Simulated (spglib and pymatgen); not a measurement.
Total pair distribution g(r) of the ideal crystal, all pairs weighted alike, broadened by a Gaussian of σ = 0.08 Å:

```
r (Å) | g(r)
      2.7 |  0.00
      2.8 | # 0.20
      2.9 | ########### 2.55
      3.0 | ############################## 6.80
      3.1 | ################# 3.91
      3.2 | ## 0.48
      3.3 |  0.01
      3.4 |  0.00
      3.5 |  0.00
      3.6 |  0.00
      3.7 |  0.00
      3.8 |  0.00
      3.9 |  0.00
      4.0 |  0.03
      4.1 | ### 0.79
      4.2 | ##################### 4.70
      4.3 | ############################## 6.70
      4.4 | ########## 2.32
      4.5 | # 0.20
      4.6 |  0.00
      4.7 |  0.00
      4.8 |  0.00
      4.9 |  0.00
      5.0 |  0.04
      5.1 | ### 0.69
      5.2 | ############ 2.62
      5.3 | ########## 2.32
      5.4 | ## 0.46
      5.5 |  0.02
      5.6 |  0.00
      5.7 |  0.00
      5.8 |  0.02
      5.9 | # 0.34
      6.0 | ###### 1.41
```

Task: Pick the candidate that matches the pair distribution.
(A) Bi8Te9, R-3m, hexagonal axes (No. 166), a = b = 4.4829 Å, c = 104.6882 Å, α = β = 90.00°, γ = 120.00°
(B) Lu2Te3, Fddd, origin choice 1 (No. 70), a = 8.5774 Å, b = 12.0961 Å, c = 25.6229 Å, α = β = γ = 90.00°
(C) BeTe, P6₃mc (No. 186), a = b = 3.9966 Å, c = 6.5868 Å, α = β = 90.00°, γ = 120.00°
(D) TePb, Pnma (No. 62), a = 13.9341 Å, b = 4.6567 Å, c = 4.5875 Å, α = β = γ = 90.00°

Result: B, Lu2Te3, Fddd, origin choice 1 (No. 70), a = 8.5774 Å, b = 12.0961 Å, c = 25.6229 Å, α = β = γ = 90.00°

Other candidates: TePb, DFT-relaxed, Materials Project mp-1079574; BeTe, DFT-relaxed, Materials Project mp-1183441; Bi8Te9, DFT-relaxed, Materials Project mp-580062.

Structure: Materials Project mp-1189748, relaxed with DFT. By spglib and pymatgen, symprec 0.01 Å.
